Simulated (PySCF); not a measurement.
Constitutional and geometric isomers with formula C3H4O. Gas-phase values, no solvent. One relaxed conformer stands for each flexible species; it need not be the lowest. Strings in code marks are SMILES.

These are PySCF with B3LYP-D3(BJ)/def2-TZVP values and carry that method's errors. B3LYP has the VWN-RPA correlation part, as in Gaussian. 

```
species                           dipole moment (D)  HOMO–LUMO gap (eV)   HOMO (eV)
--------------------------------  -----------------  ------------------  ----------
`O=C1CC1`                                      2.94                5.57       -6.78
`CC=C=O`                                 (withheld)                5.30       -6.41
`C=C=CO`                                          –                5.80       -6.37
`C1(OC1)=C`                              (withheld)                7.25  (withheld)
`[C@H]12O[C@H]1C2`                             2.41          (withheld)       -6.48
`CC#CO`                                  (withheld)                6.68       -6.51
`C(#C)CO`                                         –          (withheld)       -7.69
`C=CC=O` (C–C–C–O torsion 180°)                   –                5.21       -7.35
`OC1=CC1` (H–O–C–C torsion 180°)                  –                6.79       -6.36
`C#COC`                                        2.02          (withheld)       -6.80
`CC1=CO1`                                      2.69                5.39       -5.48
```

Fill in the missing entries.


- `CC=C=O`, dipole moment (D): 1.88
- `C1(OC1)=C`, dipole moment (D): 1.74
- `C1(OC1)=C`, HOMO (eV): -6.81
- `[C@H]12O[C@H]1C2`, HOMO–LUMO gap (eV): 7.86
- `CC#CO`, dipole moment (D): 1.53
- `C(#C)CO`, HOMO–LUMO gap (eV): 7.72
- `C#COC`, HOMO–LUMO gap (eV): 7.64
